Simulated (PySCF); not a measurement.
Gas-phase reaction: 2 GaH3 ⇌ Ga2H6

Method: PySCF energies plus ideal-gas RRHO corrections (1 bar). † marks an energy on the PBE0/def2-TZVP geometry and frequencies; other levels use their own. MP2 and CCSD(T) freeze the core. All species are closed-shell singlets. Ga: all electrons, no relativistic terms. GaH3, Ga2H6: computed as isolated molecules; such fragments, hydroxides, amides, oligomers or adducts are transient or little studied in the gas. MP2 isn't extrapolated to the basis-set limit; its ΔH°(298 K) is -100.6 kJ in def2-SVP and -115.9 kJ in def2-TZVPP. CCSD(T) isn't extrapolated to the basis-set limit; its ΔH°(298 K) is -101.7 kJ in def2-SVP and -116.0 kJ in def2-TZVPP. The harmonic model lacks anharmonicity and excited electronic states, which grow with temperature; levels with a mode under 35 cm⁻¹ are left out.

ΔH° and ΔS° at 298 K: CCSD(T)/def2-SVP† -102 kJ, -140 J/K; CCSD(T)/def2-TZVPP† -116 kJ, -140 J/K; MP2/def2-SVP† -101 kJ, -140 J/K; PBE/def2-SVP -116 kJ, -139 J/K.

Question: With the heat capacities included, give log10 K (1 bar) at 800, 1400, 1600, 1800, 2500 K from CCSD(T)/def2-SVP†, CCSD(T)/def2-TZVPP†, MP2/def2-SVP†, PBE/def2-SVP.

Answer: 
```
T (K)  CCSD(T)/def2-SVP†  CCSD(T)/def2-TZVPP†  MP2/def2-SVP†  PBE/def2-SVP
-----  -----------------  -------------------  -------------  ------------
800                 -0.6                  0.4           -0.6           0.4
1400                -3.2                 -2.7           -3.2          -2.6
1600                -3.6                 -3.1           -3.6          -3.1
1800                -3.9                 -3.5           -3.9          -3.4
2500                -4.5                 -4.2           -4.5          -4.2
```
